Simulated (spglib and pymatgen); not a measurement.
Simulated powder pattern, Fe Kα, λ = 1.93735 Å (kinematic, ideal powder, no thermal factors, no anomalous dispersion; the 14 strongest lines at most, above 1 %, up to 2θ = 90°):

```csv
2θ (°),I/Imax (%)
27.45,7.8
32.98,76
36.22,11
37.69,100
47.34,19
55.59,4.2
60.83,7.2
62.03,55
69.19,8.9
70.95,18
72.01,3.3
78.80,11
80.49,13
81.57,12
```

**Question.** Pick the candidate that matches the pattern.
A. TeO2, P4₃2₁2 (No. 96), a = b = 4.8259 Å, c = 7.6541 Å, α = β = γ = 90.00°
B. HgTe, F-43m (No. 216), a = b = c = 6.5800 Å, α = β = γ = 90.00°
C. MgO, Fm-3m (No. 225), a = b = c = 4.1940 Å, α = β = γ = 90.00°
D. CdO, Fm-3m (No. 225), a = b = c = 4.7220 Å, α = β = γ = 90.00°

**Answer.** A, TeO2, P4₃2₁2 (No. 96), a = b = 4.8259 Å, c = 7.6541 Å, α = β = γ = 90.00°

Other candidates: CdO, DFT-relaxed, Materials Project mp-1132; HgTe, DFT-relaxed, Materials Project mp-2730; MgO, DFT-relaxed, Materials Project mp-1265.

Coordinates from mp-2739 of the Materials Project (computed, not measured). (spglib and pymatgen; tolerance 0.01 Å.)
